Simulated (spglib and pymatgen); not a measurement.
**Na5Sm4Si4O16F structure problem**

A powder of Na₅Sm₄Si₄O₁₆F is tetragonal.

Simulated powder pattern, Cu Kα, λ = 1.54184 Å (kinematic, ideal powder, no thermal factors, no anomalous dispersion; the 18 strongest lines at most, above 1 %, up to 2θ = 90°):

```tsv
2θ (°)	I/Imax (%)
10.51	59
14.88	35
17.79	100
23.27	53
23.63	53
27.74	72
31.62	85
32.62	53
33.67	39
35.11	65
38.56	24
40.68	30
41.33	43
47.58	50
49.44	44
54.50	23
58.93	28
64.98	24
```

Problem. Assign Miller indices and find the cell.

Solution. Centring I, a = 11.906 Å, b = 11.906 Å, c = 5.490 Å, α = 90.00°, β = 90.00°, γ = 90.00°. Lines: 10.51° (110), 14.88° (200), 17.79° (101), 23.27° (211)+(121), 23.63° (310)+(130), 27.74° (301), 31.62° (231)+(321), 32.62° (002), 33.67° (240)+(420), 35.11° (411)+(141), 38.56° (510)+(150), 40.68° (312)+(132), 41.33° (341)+(431), 47.58° (242)+(422), 49.44° (611)+(161), 54.50° (550)+(710), 58.93° (271)+(721), 64.98° (552)+(712). The structure behind the pattern has space group I-4 (No. 82); the lines alone need not fix it.

Coordinates from mp-1192338 of the Materials Project (computed, not measured). (spglib and pymatgen; tolerance 0.01 Å.)
